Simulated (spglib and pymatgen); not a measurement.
Space group R32, hexagonal axes (No. 155); a = 7.4702 Å, b = 7.4702 Å, c = 9.1414 Å, α = 90.00°, β = 90.00°, γ = 120.00°

```csv
atom,site,symmetry,x,y,z
Ti,9d,.2,0.2586,0.2586,0.0000
Nb,9e,.2,0.7562,0.7562,0.5000
Sn,6c,3.,0.0000,0.0000,0.2443
```

### Question
List all atoms of the conventional cell.

### Answer
24 atoms, in fractional coordinates:

```
atom       x       y       z
----  ------  ------  ------
Ti    0.0000  0.7414  0.0000
Ti    0.0747  0.6667  0.6667
Ti    0.2586  0.2586  0.0000
Ti    0.3333  0.4081  0.6667
Ti    0.4081  0.3333  0.3333
Ti    0.5919  0.9253  0.6667
Ti    0.6667  0.0747  0.3333
Ti    0.7414  0.0000  0.0000
Ti    0.9253  0.5919  0.3333
Nb    0.0000  0.2438  0.5000
Nb    0.0895  0.4229  0.1667
Nb    0.2438  0.0000  0.5000
Nb    0.3333  0.9105  0.1667
Nb    0.4229  0.0895  0.8333
Nb    0.5771  0.6667  0.1667
Nb    0.6667  0.5771  0.8333
Nb    0.7562  0.7562  0.5000
Nb    0.9105  0.3333  0.8333
Sn    0.0000  0.0000  0.2443
Sn    0.0000  0.0000  0.7557
Sn    0.3333  0.6667  0.4224
Sn    0.3333  0.6667  0.9110
Sn    0.6667  0.3333  0.0890
Sn    0.6667  0.3333  0.5776
```

Structure: Materials Project mp-1217094, relaxed with DFT. (spglib and pymatgen; tolerance 0.01 Å.)
